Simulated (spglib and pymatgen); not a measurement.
```yaml
crystal:
  lattice:
    - [11.03561, 0.00000, 0.00000]
    - [0.00000, 3.10630, 0.00000]
    - [0.00000, 0.00000, 4.99225]
  atoms:
    - { symbol: Nb, position: [0.29697, 0.75000, 0.73353] }
    - { symbol: Nb, position: [0.70303, 0.25000, 0.26647] }
    - { symbol: Nb, position: [0.20303, 0.25000, 0.23353] }
    - { symbol: Nb, position: [0.79697, 0.75000, 0.76647] }
    - { symbol: Nb, position: [0.54628, 0.25000, 0.75362] }
    - { symbol: Nb, position: [0.45372, 0.75000, 0.24638] }
    - { symbol: Nb, position: [0.95372, 0.75000, 0.25362] }
    - { symbol: Nb, position: [0.04628, 0.25000, 0.74638] }
    - { symbol: C, position: [0.37554, 0.25000, 0.98959] }
    - { symbol: C, position: [0.62446, 0.75000, 0.01041] }
    - { symbol: C, position: [0.12446, 0.75000, 0.48959] }
    - { symbol: C, position: [0.87554, 0.25000, 0.51041] }
```

Write the same structure as an XYZ file.


```xyz
12
Lattice="11.0356 0.0000 0.0000 0.0000 3.1063 0.0000 0.0000 0.0000 4.9923" Properties=species:S:1:pos:R:3 pbc="T T T"
Nb     3.2772     2.3297     3.6620
Nb     7.7584     0.7766     1.3303
Nb     2.2406     0.7766     1.1658
Nb     8.7951     2.3297     3.8264
Nb     6.0285     0.7766     3.7623
Nb     5.0071     2.3297     1.2300
Nb    10.5249     2.3297     1.2661
Nb     0.5107     0.7766     3.7261
C      4.1443     0.7766     4.9403
C      6.8913     2.3297     0.0520
C      1.3735     2.3297     2.4442
C      9.6621     0.7766     2.5481
```

Structure: Materials Project mp-569989, relaxed with DFT. Worked out with spglib and pymatgen to 0.01 Å.
